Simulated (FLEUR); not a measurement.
# MnZn: which magnetic order is lowest, part 2 of 3

Aim: find out whether MnZn carries moments, and which collinear order costs least.

FLEUR MaX-R8.1; PBE; all-electron FLAPW, Dirac cores, scalar-relativistic bands.

So far, largest spin moment in the muffin-tin sphere (μB): step 2 (run 1 (ferro +)) 3.23.

## (3) Order 2, typed as antiferro q=(0,1/2,1/2) +-

An opposed order shows whether neighbours prefer unlike signs.

This order needs a doubled cell of 4 atoms. The mesh is halved along the doubled vector, so that both cells sample the same points. The k list default-1 (kpts.xml, not shown) is a Γ-centred 10×5×10 mesh.

inp.xml reads:

```
<?xml version="1.0" encoding="UTF-8" standalone="no"?>
<fleurInput fleurInputVersion="0.39">
   <comment>
      MnZn
   </comment>
   <calculationSetup>
      <cutoffs Kmax="3.6" Gmax="10.8" GmaxXC="10.8" numbands="0"/>
      <scfLoop itmax="90" minDistance="0.00002" maxIterBroyd="15" imix="Anderson" alpha="0.05" precondParam="0.0" spinf="2.0" sdNocoIR="T"/>
      <coreElectrons ctail="T" frcor="F" kcrel="0" coretail_lmax="0"/>
      <xcFunctional name="pbe" relativisticCorrections="F"/>
      <magnetism jspins="2"/>
      <soc l_soc="F" theta="0.0" phi="0.0" spav="F"/>
      <expertModes spex="0" secvar="F"/>
      <geometryOptimization l_f="F" forcealpha="1.0" forcemix="BFGS" epsdisp="0.00001" epsforce="0.00001"/>
      <ldaU l_linMix="F" mixParam="0.05" spinf="1.0"/>
   </calculationSetup>
   <cell>
      <bzIntegration valenceElectrons="54.0" mode="hist" fermiSmearingEnergy="0.00183747">
         <kPointListSelection listName="default-1"/>
         <xi:include xmlns:xi="http://www.w3.org/2001/XInclude" href="kpts.xml"> </xi:include>
      </bzIntegration>
      <xi:include xmlns:xi="http://www.w3.org/2001/XInclude" href="sym.xml"> </xi:include>
      <bulkLattice scale="1.0">
         <bravaisMatrix>
            <row-1>    5.8014592025219995     0.0000000000000000     0.0000000000000000</row-1>
            <row-2>    0.0000000000000000    11.6029184050439991     0.0000000000000000</row-2>
            <row-3>    0.0000000000000000     5.8014592025219995     5.8014592025219995</row-3>
         </bravaisMatrix>
      </bulkLattice>
   </cell>
   <atomSpecies>
      <species name="Manganese 3.500" element="Mn" atomicNumber="25">
         <mtSphere radius="2.45" gridPoints="811" logIncrement="0.015"/>
         <atomicCutoffs lmax="10" lnonsphr="8"/>
         <electronConfig flipSpins="F">
            <coreConfig>(1s1/2) (2s1/2) (2p1/2) (2p3/2)</coreConfig>
            <valenceConfig>(3s1/2) (3p1/2) (3p3/2) (4s1/2) (3d3/2) (3d5/2)</valenceConfig>
            <stateOccupation state="(3d3/2)" spinUp="1.25" spinDown="0.75"/>
            <stateOccupation state="(3d5/2)" spinUp="3.0" spinDown="0.0"/>
         </electronConfig>
         <energyParameters s="4" p="4" d="3" f="4"/>
         <lo type="SCLO" l="0" n="3" eDeriv="0"/>
         <lo type="SCLO" l="1" n="3" eDeriv="0"/>
      </species>
      <species name="Manganese -3.500" element="Mn" atomicNumber="25">
         <mtSphere radius="2.45" gridPoints="811" logIncrement="0.015"/>
         <atomicCutoffs lmax="10" lnonsphr="8"/>
         <electronConfig flipSpins="F">
            <coreConfig>(1s1/2) (2s1/2) (2p1/2) (2p3/2)</coreConfig>
            <valenceConfig>(3s1/2) (3p1/2) (3p3/2) (4s1/2) (3d3/2) (3d5/2)</valenceConfig>
            <stateOccupation state="(3d3/2)" spinUp="0.75" spinDown="1.25"/>
            <stateOccupation state="(3d5/2)" spinUp="0.0" spinDown="3.0"/>
         </electronConfig>
         <energyParameters s="4" p="4" d="3" f="4"/>
         <lo type="SCLO" l="0" n="3" eDeriv="0"/>
         <lo type="SCLO" l="1" n="3" eDeriv="0"/>
      </species>
      <species name="Zinc (Zn)" element="Zn" atomicNumber="30">
         <mtSphere radius="2.45" gridPoints="811" logIncrement="0.015"/>
         <atomicCutoffs lmax="10" lnonsphr="8"/>
         <electronConfig flipSpins="F">
            <coreConfig>(1s1/2) (2s1/2) (2p1/2) (2p3/2) (3s1/2) (3p1/2) (3p3/2)</coreConfig>
            <valenceConfig>(4s1/2) (3d3/2) (3d5/2)</valenceConfig>
         </electronConfig>
         <energyParameters s="4" p="4" d="3" f="4"/>
      </species>
   </atomSpecies>
   <atomGroups>
      <atomGroup species="Manganese 3.500">
         <relPos label="                   1">.0000000000 .0000000000 .0000000000</relPos>
         <force calculate="T" relaxXYZ="TTT"/>
      </atomGroup>
      <atomGroup species="Manganese -3.500">
         <relPos label="                   2">.0000000000 1.000/2.000 .0000000000</relPos>
         <force calculate="T" relaxXYZ="TTT"/>
      </atomGroup>
      <atomGroup species="Zinc (Zn)">
         <relPos label="                   3">1.000/2.000 .0000000000 1.000/2.000</relPos>
         <relPos label="                   4">1.000/2.000 1.000/2.000 1.000/2.000</relPos>
         <force calculate="T" relaxXYZ="TTT"/>
      </atomGroup>
   </atomGroups>
   <output dos="F" band="F" slice="F">
      <bandDOS minEnergy="-.5*Htr" maxEnergy="0.5*Htr" sigma="0.015" storeEVData="T"/>
      <plotting iplot="0" polar="F">
         <plot TwoD="T" vec1="  1.0  0.0  0.0" vec2="  0.0  1.0  0.0" vec3="  0.0  0.0  1.0" zero="  0.0  0.0  0.0" file="plot"/>
      </plotting>
      <moessbauerParams electricFieldGradient="F" isomerShift="F" coreHyperfine="F" valenceHyperfine="F"/>
   </output>
</fleurInput>
```

crystal.txt reads:

```
MnZn
&input film=F cartesian=F /
3.07000000000  0.00000000000  0.00000000000
0.00000000000  6.14000000000  0.00000000000
0.00000000000  3.07000000000  3.07000000000
1.8897261246
1.0 1.0 1.0

4
25 0.00000000000  0.00000000000  0.00000000000 : 3.500
25 0.00000000000  0.50000000000  0.00000000000 : -3.500
30 0.50000000000  0.00000000000  0.50000000000
30 0.50000000000  0.50000000000  0.50000000000

&kpt div1=10 div2=5 div3=10 gamma=T /
```

Command:

```
> OMP_NUM_THREADS=1 inpgen -f crystal.txt > inpgen.log  # inp.xml is then edited as shown
> OMP_NUM_THREADS=1 mpirun -n 4 fleur_MPI > fleur.log
```

The log of the run:

```text
[banner, memory and clock lines left out]
Welcome to FLEUR        (www.flapw.de)
      MaX-Release 8.1          (www.max-centre.eu)

 ========== k-point set info ==========
 Selected k-point list: default-1
 k-point list type: mesh
 10 x 5 x 10
 Number of k points: 108

 ------------Calculation Setup---------------------------
 Number of PE/node        :            4
 Number of OMP-threads    :            1
 k-points in parallel     :            4
 pe's per k-point         :            1
 No of k-point loops      :           27
 Eigenvalue solver        :       lapack
 Number of basis functions:          347
 Approximate size of matrices (H+S) per k-point:         0.002 GB
 Iteration:     1   Distance:      15.52169992 me/bohr^3
 Iteration:     2   Distance:      11.16132169 me/bohr^3
 Iteration:     3   Distance:       5.24949856 me/bohr^3
 Iteration:     4   Distance:       4.53363187 me/bohr^3
 Iteration:     5   Distance:       2.93021201 me/bohr^3
 Iteration:     6   Distance:       0.88395232 me/bohr^3
 Iteration:     7   Distance:       0.88562804 me/bohr^3
 Iteration:     8   Distance:       0.34297607 me/bohr^3
 Iteration:     9   Distance:       0.34126970 me/bohr^3
 Iteration:    10   Distance:       0.09708011 me/bohr^3
 Iteration:    11   Distance:       0.09655663 me/bohr^3
 Iteration:    12   Distance:       0.02897748 me/bohr^3
 Iteration:    13   Distance:       0.01856390 me/bohr^3
 Iteration:    14   Distance:       0.01176865 me/bohr^3
 Iteration:    15   Distance:       0.00466884 me/bohr^3
 Iteration:    16   Distance:       0.00466209 me/bohr^3
 Iteration:    17   Distance:       0.00449150 me/bohr^3
 Iteration:    18   Distance:       0.00190955 me/bohr^3
 Iteration:    19   Distance:       0.00082480 me/bohr^3
 Iteration:    20   Distance:       0.00028343 me/bohr^3
 Iteration:    21   Distance:       0.00027782 me/bohr^3
 Iteration:    22   Distance:       0.00038577 me/bohr^3
 Iteration:    23   Distance:       0.00016087 me/bohr^3
 Iteration:    24   Distance:       0.00005332 me/bohr^3
 Iteration:    25   Distance:       0.00001531 me/bohr^3

 ********************************************************************
 Run finished successfully
 Stop message:
   all done
 ********************************************************************

--- out.xml (last complete iteration) ---
<iteration numberForCurrentRun="   25" overallNumber="   25">
         [... left out ...]
         <bandgap value="0.0100033229" units="eV"/>
         <sumValenceSingleParticleEnergies value="-24.7486969175" units="Htr"/>
         <FermiEnergy value="0.2762447461" units="Htr"/>
         <valenceDensity>
            <mtCharges spin="1">
               <mtCharge atomType="1" total="8.6285673" s="1.1838999" p="3.1836531" d="4.2512571" f="0.0076795"/>
               <mtCharge atomType="2" total="5.2105770" s="1.1576763" p="3.1642135" d="0.8792702" f="0.0072491"/>
               <mtCharge atomType="3" total="5.5827758" s="0.3573432" p="0.3182760" d="4.8949722" f="0.0094499"/>
            </mtCharges>
            <mtCharges spin="2">
               <mtCharge atomType="1" total="5.2105770" s="1.1576763" p="3.1642135" d="0.8792702" f="0.0072491"/>
               <mtCharge atomType="2" total="8.6285673" s="1.1838999" p="3.1836531" d="4.2512571" f="0.0076795"/>
               <mtCharge atomType="3" total="5.5827758" s="0.3573432" p="0.3182760" d="4.8949722" f="0.0094499"/>
            </mtCharges>
            <spinDependentCharge spin="1" total="27.0000000" interstitial="1.9953042" mtSpheres="25.0046958"/>
            <spinDependentCharge spin="2" total="27.0000000" interstitial="1.9953042" mtSpheres="25.0046958"/>
            <totalCharge value="54.0000000000"/>
         </valenceDensity>
         [... left out ...]
         <magneticMomentsInMTSpheres units="muBohr">
            <globalMagMoment atomType="1" vec="0.00000   0.00000   3.41799"/>
            <localMagMoment atomType="1" vec="0.00000   0.00000   3.41799"/>
            <globalMagMoment atomType="2" vec="0.00000   0.00000  -3.41799"/>
            <localMagMoment atomType="2" vec="0.00000   0.00000  -3.41799"/>
            <globalMagMoment atomType="3" vec="0.00000   0.00000   0.00000"/>
            <localMagMoment atomType="3" vec="0.00000   0.00000   0.00000"/>
         </magneticMomentsInMTSpheres>
         [... left out ...]
         <totalEnergy value="    -5909.5323984977" units="Htr">
            <sumOfEigenvalues value="    -3400.7681208229">
               <coreElectrons value="-3376.0194239054"/>
               <valenceElectrons value="-24.7486969175"/>
            </sumOfEigenvalues>
            <densityCoulombPotentialIntegral value="-9083.8787827507"/>
            <densityEffectivePotentialIntegral value="-9406.0362985370"/>
            <chargeDenXCDenIntegral value="-248.0192707860"/>
            <FockExchangeEnergyValence value="0.0000000000"/>
            <FockExchangeEnergyCore value="0.0000000000"/>
         [... left out ...]
            <tkbTimesEntropy value="0.0011610154"/>
            <freeEnergy value="-5909.5335595130"/>
            <extrapolationTo0K value="-5909.5329790054"/>
         </totalEnergy>
         <densityConvergence units="me/bohr^3">
            <chargeDensity spin="1" distance="0.0000084513"/>
            <chargeDensity spin="2" distance="0.0000084432"/>
            <overallChargeDensity distance="0.0000071455"/>
            <spinDensity distance="0.0000153090"/>
         </densityConvergence>
      </iteration>
```

Wall time 2 min (4 MPI ranks of Intel Xeon Platinum 8259CL at 2.50GHz (Skylake/Cascade Lake), shared host); peak memory 0.43 GiB.

Spin moment in the muffin-tin sphere by atom:

```
atom  spin moment in the muffin-tin sphere (μB)
 Mn1                                       3.42
 Mn2                                      -3.42
 Zn3                                       0.00
 Zn4                                       0.00
```

Read from the output:

```yaml
free_energy: -160806.6002 eV
program_s_band_gap_on_this_mesh_in_a_metal_only_a_level_spacing: 0.01000 eV
magnetization: 0 μB
final_state: antiferromagnetic
```

It lies 169 meV a seeded atom over the first start, and its largest moment is 3.42 μB against 3.23 μB.

## (4) Run 3 (antiferro q=(1/2,1/2,1/2) +-)

An opposed order shows whether neighbours prefer unlike signs.

This order needs a doubled cell of 4 atoms. The mesh is halved along the doubled vector, so that both cells sample the same points. The k list default-1 (kpts.xml, not shown) is a Γ-centred 5×10×10 mesh.

Edit inp.xml of step 3 so:

```diff
@@ -24,5 +24,5 @@
          <bravaisMatrix>
-            <row-1>    5.8014592025219995     0.0000000000000000     0.0000000000000000</row-1>
-            <row-2>    0.0000000000000000    11.6029184050439991     0.0000000000000000</row-2>
-            <row-3>    0.0000000000000000     5.8014592025219995     5.8014592025219995</row-3>
+            <row-1>   11.6029184050439991     0.0000000000000000     0.0000000000000000</row-1>
+            <row-2>    5.8014592025219995     5.8014592025219995     0.0000000000000000</row-2>
+            <row-3>    5.8014592025219995     0.0000000000000000     5.8014592025219995</row-3>
          </bravaisMatrix>
@@ -73,3 +73,3 @@
       <atomGroup species="Manganese -3.500">
-         <relPos label="                   2">.0000000000 1.000/2.000 .0000000000</relPos>
+         <relPos label="                   2">1.000/2.000 .0000000000 .0000000000</relPos>
          <force calculate="T" relaxXYZ="TTT"/>
@@ -77,4 +77,4 @@
       <atomGroup species="Zinc (Zn)">
-         <relPos label="                   3">1.000/2.000 .0000000000 1.000/2.000</relPos>
-         <relPos label="                   4">1.000/2.000 1.000/2.000 1.000/2.000</relPos>
+         <relPos label="                   3">-1.000/4.000 1.000/2.000 1.000/2.000</relPos>
+         <relPos label="                   4">1.000/4.000 1.000/2.000 1.000/2.000</relPos>
          <force calculate="T" relaxXYZ="TTT"/>
```

crystal.txt reads:

```
MnZn
&input film=F cartesian=F /
6.14000000000  0.00000000000  0.00000000000
3.07000000000  3.07000000000  0.00000000000
3.07000000000  0.00000000000  3.07000000000
1.8897261246
1.0 1.0 1.0

4
25 0.00000000000  0.00000000000  0.00000000000 : 3.500
25 0.50000000000  0.00000000000  0.00000000000 : -3.500
30 0.75000000000  0.50000000000  0.50000000000
30 0.25000000000  0.50000000000  0.50000000000

&kpt div1=5 div2=10 div3=10 gamma=T /
```

The log of the run:

```text
[banner, memory and clock lines left out]
Welcome to FLEUR        (www.flapw.de)
      MaX-Release 8.1          (www.max-centre.eu)

 ========== k-point set info ==========
 Selected k-point list: default-1
 k-point list type: mesh
 0 x 0 x 0
 Number of k points: 64

 [... set-up left out ...]
 Iteration:     1   Distance:      15.12774494 me/bohr^3
 Iteration:     2   Distance:      10.84557022 me/bohr^3
 Iteration:     3   Distance:       4.94734314 me/bohr^3
 Iteration:     4   Distance:       4.79521583 me/bohr^3
 Iteration:     5   Distance:       2.84105717 me/bohr^3
[...]
<sumOfEigenvalues value="    -3400.9619041733">
               <coreElectrons value="-3376.1066189336"/>
               <valenceElectrons value="-24.8552852397"/>
            </sumOfEigenvalues>
         [... left out ...]
            <freeEnergy value="-5909.5497728695"/>
            <extrapolationTo0K value="-5909.5493643597"/>
         </totalEnergy>
         <densityConvergence units="me/bohr^3">
            <chargeDensity spin="1" distance="0.0000046570"/>
            <chargeDensity spin="2" distance="0.0000046563"/>
            <overallChargeDensity distance="0.0000044682"/>
            <spinDensity distance="0.0000081715"/>
         </densityConvergence>
      </iteration>
```

The job ended after 80 s (4 MPI ranks; peak memory 0.35 GiB).

Spin moment in the muffin-tin sphere by atom:

```
atom  spin moment in the muffin-tin sphere (μB)
 Mn1                                       3.54
 Mn2                                      -3.54
 Zn3                                       0.00
 Zn4                                       0.00
```

Numbers from this step:

| Quantity | Value |
| --- | --- |
| free energy | -160807.0414 eV |
| program's band gap on this mesh (in a metal only a level spacing) | 0 eV |
| magnetization | 0 μB |
| final state | antiferromagnetic |

It lies 51.9 meV a seeded atom under the first start, and its largest moment is 3.54 μB against 3.23 μB.

## (5) Start 4: antiferro q=(0,0,1/2) +-

Another pattern of signs weighs the neighbour shells otherwise.

This order needs a doubled cell of 4 atoms. The mesh is halved along the doubled vector, so that both cells sample the same points. The k list default-1 (kpts.xml, not shown) is a Γ-centred 10×10×5 mesh.

Edit inp.xml of step 4 so:

```diff
@@ -24,5 +24,5 @@
          <bravaisMatrix>
-            <row-1>   11.6029184050439991     0.0000000000000000     0.0000000000000000</row-1>
-            <row-2>    5.8014592025219995     5.8014592025219995     0.0000000000000000</row-2>
-            <row-3>    5.8014592025219995     0.0000000000000000     5.8014592025219995</row-3>
+            <row-1>    5.8014592025219995     0.0000000000000000     0.0000000000000000</row-1>
+            <row-2>    0.0000000000000000     5.8014592025219995     0.0000000000000000</row-2>
+            <row-3>    0.0000000000000000     0.0000000000000000    11.6029184050439991</row-3>
          </bravaisMatrix>
@@ -73,3 +73,3 @@
       <atomGroup species="Manganese -3.500">
-         <relPos label="                   2">1.000/2.000 .0000000000 .0000000000</relPos>
+         <relPos label="                   2">.0000000000 .0000000000 1.000/2.000</relPos>
          <force calculate="T" relaxXYZ="TTT"/>
@@ -77,4 +77,4 @@
       <atomGroup species="Zinc (Zn)">
-         <relPos label="                   3">-1.000/4.000 1.000/2.000 1.000/2.000</relPos>
-         <relPos label="                   4">1.000/4.000 1.000/2.000 1.000/2.000</relPos>
+         <relPos label="                   3">1.000/2.000 1.000/2.000 1.000/4.000</relPos>
+         <relPos label="                   4">1.000/2.000 1.000/2.000 -1.000/4.000</relPos>
          <force calculate="T" relaxXYZ="TTT"/>
```

crystal.txt reads:

```
MnZn
&input film=F cartesian=F /
3.07000000000  0.00000000000  0.00000000000
0.00000000000  3.07000000000  0.00000000000
0.00000000000  0.00000000000  6.14000000000
1.8897261246
1.0 1.0 1.0

4
25 0.00000000000  0.00000000000  0.00000000000 : 3.500
25 0.00000000000  0.00000000000  0.50000000000 : -3.500
30 0.50000000000  0.50000000000  0.25000000000
30 0.50000000000  0.50000000000  0.75000000000

&kpt div1=10 div2=10 div3=5 gamma=T /
```

The log of the run:

```text
[banner, memory and clock lines left out]
Welcome to FLEUR        (www.flapw.de)
      MaX-Release 8.1          (www.max-centre.eu)

 ========== k-point set info ==========
 Selected k-point list: default-1
 k-point list type: mesh
 0 x 0 x 0
 Number of k points: 64

 [... set-up left out ...]
 Iteration:     1   Distance:      16.06615186 me/bohr^3
 Iteration:     2   Distance:      11.54185965 me/bohr^3
 Iteration:     3   Distance:       5.39369073 me/bohr^3
 Iteration:     4   Distance:       5.16854834 me/bohr^3
 Iteration:     5   Distance:       3.40014169 me/bohr^3
[...]
<sumOfEigenvalues value="    -3400.6948191994">
               <coreElectrons value="-3375.9960406212"/>
               <valenceElectrons value="-24.6987785782"/>
            </sumOfEigenvalues>
         [... left out ...]
            <freeEnergy value="-5909.5418941352"/>
            <extrapolationTo0K value="-5909.5413211706"/>
         </totalEnergy>
         <densityConvergence units="me/bohr^3">
            <chargeDensity spin="1" distance="0.0000123466"/>
            <chargeDensity spin="2" distance="0.0000128986"/>
            <overallChargeDensity distance="0.0000160126"/>
            <spinDensity distance="0.0000195249"/>
         </densityConvergence>
      </iteration>
```

It took 55 s on 4 MPI ranks; peak memory 0.36 GiB.

This step gave:

```
free energy                                                       : -160806.8270 eV
program's band gap on this mesh (in a metal only a level spacing) : 0.003191 eV
magnetization                                                     : 0 μB
final state                                                       : antiferromagnetic
largest moment                                                    : 3.436 μB
```

It lies 55.3 meV a seeded atom over the first start, and its largest moment is 3.44 μB against 3.23 μB.

[end of part 2 of 3]

[Logs and program files are shortened in this print: banners, set-up blocks, solver, clock and traceback lines can be left out without a mark of their own.]

[Logs are printed without paths, hosts, clocks, repeated set-up lines and the standing remarks that a program may print on its own settings, such as how far it seeks lower states.]

[Hosts, paths, dates, database ids (printed as entryN), source tags and the programs' standing remarks are cut or masked in the printed files.]

[Where a cell is said to come from a database of computed structures, the database is the Materials Project.]
